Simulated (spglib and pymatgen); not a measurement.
```cif
data_B2Co3Gd
_chemical_formula_sum 'Gd1 Co3 B2'
_space_group_name_H-M_alt 'P6/mmm'
_space_group_IT_number 191
_space_group_name_Hall '-P 6 2'
_cell_length_a 5.05946
_cell_length_b 5.05946
_cell_length_c 2.93256
_cell_angle_alpha 90.000
_cell_angle_beta 90.000
_cell_angle_gamma 120.000
loop_
_atom_site_label
_atom_site_type_symbol
_atom_site_symmetry_multiplicity
_atom_site_Wyckoff_symbol
_atom_site_fract_x
_atom_site_fract_y
_atom_site_fract_z
_atom_site_occupancy
Gd1 Gd 1 a 0.00000 0.00000 0.00000 1
Co1 Co 3 g 0.50000 0.50000 0.50000 1
B1 B 2 c 0.33333 0.66667 0.00000 1
```

Problem. What layers does a cut along (101) meet, and what is the surface unit cell?

Solution. Surface mesh 5.059 Å × 5.848 Å, angle 115.6°, area 26.68 Å². The stacking repeats (up to a lateral shift) every 2.437 Å. Layers (atoms within 0.1 Å grouped), per mesh:

```
layer  height (Å)   atoms  gap to next (Å)
-----  ----------  ------  ---------------
1            0.00       B             0.41
2            0.41      Co             0.41
3            0.81       B             0.81
4            1.62  Gd Co2             0.81
```

Coordinates from mp-21252 of the Materials Project (computed, not measured). Analysis: spglib and pymatgen, 0.01 Å.
